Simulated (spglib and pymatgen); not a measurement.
PrAsSe in P4/nmm

Space group P4/nmm, origin choice 1 (No. 129); a = 4.029 Å, b = 4.029 Å, c = 9.182 Å, α = 90.00°, β = 90.00°, γ = 90.00°

| atom | site | symmetry | x | y | z |
|---|---|---|---|---|---|
| Pr | 2c | 4mm | 0.0000 | 0.5000 | 0.2769 |
| As | 2a | -4m2 | 0.0000 | 0.0000 | 0.0000 |
| Se | 2c | 4mm | 0.5000 | 0.0000 | 0.3754 |

Problem. Expand the sites to the full conventional cell.

Solution. 6 atoms, in fractional coordinates:

| atom | x | y | z |
|---|---|---|---|
| Pr | 0.0000 | 0.5000 | 0.2769 |
| Pr | 0.5000 | 0.0000 | 0.7231 |
| As | 0.0000 | 0.0000 | 0.0000 |
| As | 0.5000 | 0.5000 | 0.0000 |
| Se | 0.0000 | 0.5000 | 0.6246 |
| Se | 0.5000 | 0.0000 | 0.3754 |

Structure: Materials Project mp-1072185, relaxed with DFT. Worked out with spglib and pymatgen to 0.01 Å.
